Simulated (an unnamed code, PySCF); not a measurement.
CF₃I, SMILES FC(F)(F)I.

Geometry: PBE0-D3(BJ)/def2-SVP. The def2 effective core potentials stand for the cores of I; spin–orbit coupling is left out.

Vertical ionisation energy (IE) and electron affinity (EA) in eV. Rows of orbital energies are one-electron estimates. Where ΔSCF, EOM or ADC give a negative EA the extra electron is unbound and the value depends on the basis.

```json
[
 {"level": "−ε(HOMO), −ε(LUMO), ωB97X/def2-TZVP (PySCF)", "IE": "10.50", "EA": "-0.32"},
 {"level": "ΔSCF, PBE0/def2-TZVPD (unnamed code), final states of multiplicity 2 and 2", "IE": "10.63", "EA": "0.09"}
]
```

Task: What vertical singlet–triplet gap does ΔSCF give with PBE0/def2-TZVPD (unnamed code)? (Estimate from the structure and the level; the computed values follow.)

Result: 4.12 eV (triplet above singlet where positive).
